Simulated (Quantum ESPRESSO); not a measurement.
Field gradients of Rb₃ScF₆ from PBE PAW (JTH datasets; density from pw.x of a modified build of Quantum ESPRESSO, gradients reconstructed from it by a script), 22.5 Ha, k-mesh 4×4×4 through Γ:

```xyz
10
Lattice="0.0000 4.6243 4.6243 4.6243 0.0000 4.6243 4.6243 4.6243 0.0000" Properties=species:S:1:pos:R:3 pbc="T T T"
Rb     6.9365     6.9365     6.9365
Rb     2.3122     2.3122     2.3122
Rb     4.6243     4.6243     4.6243
Sc     0.0000     0.0000     0.0000
F      2.0164     4.6243     4.6243
F      7.2323     4.6243     4.6243
F      4.6243     2.0164     4.6243
F      4.6243     7.2323     4.6243
F      4.6243     4.6243     2.0164
F      4.6243     4.6243     7.2323
```
The geometry is a computed Materials Project entry, not a measured one. It is Rb3ScF6 in Fm-3m; whether this form has been observed was not checked. Stability against distortions was not tested. The run has no spin polarisation.

Vzz is the sum of three terms, each taken along its main axis: the smooth valence density, the ions (nucleus and frozen core) with the augmentation charges of all other spheres, and the all-electron minus smooth density in the atom's own sphere. The split hangs on the datasets.  Cores are frozen. Against all-electron runs on small test molecules, this scheme's |Vzz| missed by −6 to +4 % (−29 % in KF) on F.

| site | smooth valence density | ions and other spheres | own sphere | Vzz (a.u.) |
|---|---|---|---|---|
| F (atoms 5, 6, 7, 8, 9, 10) | -0.342 | 0.375 | (withheld) | (withheld) |

Q: What belongs in the gaps?

A: 
- F (atoms 5, 6, 7, 8, 9, 10), own sphere: 0.069
- F (atoms 5, 6, 7, 8, 9, 10), Vzz (a.u.): 0.102
